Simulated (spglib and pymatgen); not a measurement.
## HoGePt structure problem

The cell below is in an arbitrary setting: basis, origin, orientation and order of atoms are not standard.

```
HoGePt
1.0
    6.97412     4.34432     0.00000
    6.97412    -4.34432     7.55133
    6.97412     0.00000     0.00000
Ge Ho Pt
4 4 4
Direct
  0.87051   0.34303   0.73205
  0.19341   0.16593   0.20529
  0.87051   0.84303   0.35109
  0.19341   0.66593   0.58625
  0.57740   0.04992   0.63037
  0.48652   0.45904   0.30697
  0.57740   0.54992   0.62521
  0.48652   0.95904   0.31213
  0.19848   0.17100   0.59079
  0.19848   0.67100   0.18047
  0.86544   0.33796   0.34655
  0.86544   0.83796   0.75687
```

Q: Reduce this cell to its standard setting and name the space group.

A: Orthorhombic, point group mmm, Pearson symbol oP12; the primitive cell holds 12 atoms. Sites, in one of the equivalent choices of origin:

Space group Pnma (No. 62); a = 6.9741 Å, b = 4.3443 Å, c = 7.5513 Å, α = 90.00°, β = 90.00°, γ = 90.00°

```json
[
 {"atom": "Ho", "site": "4c", "symmetry": ".m.", "x": "0.4974", "y": "0.2500", "z": "0.2954"},
 {"atom": "Ge", "site": "4c", "symmetry": ".m.", "x": "0.1905", "y": "0.7500", "z": "0.4115"},
 {"atom": "Pt", "site": "4c", "symmetry": ".m.", "x": "0.2052", "y": "0.2500", "z": "0.5835"}
]
```

The structure is the DFT-relaxed one (GGA, GGA+U or r2SCAN) of Materials Project entry mp-1103105. By spglib and pymatgen, symprec 0.01 Å.
